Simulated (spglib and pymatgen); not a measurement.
# Cu3H2(CO4)2 structure problem

This cell was written in a non-standard basis with a shifted origin.

```xyz
30
Lattice="-0.5025 -6.0306 10.4880 5.0700 0.0000 0.0000 -0.5025 0.0000 10.4880" Properties=species:S:1:pos:R:3 pbc="T T T"
C      1.6173    -4.0805    11.6529
C      3.6273    -0.3873     4.9595
C      3.3761    -1.0651    10.2035
C      1.8685    -3.4026     6.4089
Cu     3.6761    -2.2309    12.6713
Cu     1.5685    -2.2369     3.9411
Cu    -0.1640    -5.2492    13.5502
Cu     1.3172    -5.2462     9.1851
Cu     3.4248    -5.2522    17.9154
Cu     0.0873    -2.2339     8.3062
H      0.8078    -1.0247    12.2403
H      1.0591    -0.4277     6.9963
H      4.1855    -4.0400     9.6162
H      3.9342    -3.4430    14.8602
O      2.8394    -0.4584     9.1925
O      2.4052    -4.0093     7.4200
O      4.2429    -5.7708    15.2965
O      0.7505    -2.7555     6.5600
O     -0.5380    -3.3887    14.0767
O      3.0907    -0.9940     3.9484
O      1.9187    -3.4243    15.7328
O      0.4992    -4.7275    11.8040
O      0.4613    -0.3734     7.7797
O      2.1539    -3.4738    12.6640
O      0.7126    -1.0790     2.5357
O      3.0747    -0.4090     6.1237
O      2.1699    -4.0587    10.4888
O      4.4941    -1.7122    10.0525
O      2.8234    -1.0434    11.3677
O     -0.2868    -4.0943     8.8327
```

Task: Reduce this cell to its standard setting and name the space group.

Result: Monoclinic, point group 2/m, Pearson symbol mP30; the primitive cell holds 30 atoms. Sites, in one of the equivalent choices of origin:

Space group P2₁/c (No. 14); a = 5.070 Å, b = 6.031 Å, c = 10.500 Å, α = γ = 90.00°, β = 92.74°

```csv
atom,site,symmetry,x,y,z
Cu,4e,1,0.2509,0.5005,0.0838
Cu,2a,-1,0.0000,0.0000,0.0000
H,4e,1,0.1793,0.2005,0.3751
C,4e,1,0.6666,0.1938,0.1809
O,4e,1,0.5686,0.1974,0.2919
O,4e,1,0.0688,0.1915,0.4498
O,4e,1,0.1143,0.5865,0.3335
O,4e,1,0.5512,0.2944,0.0845
```

Structure: Materials Project mp-23733, relaxed with DFT. (spglib and pymatgen; tolerance 0.01 Å.)
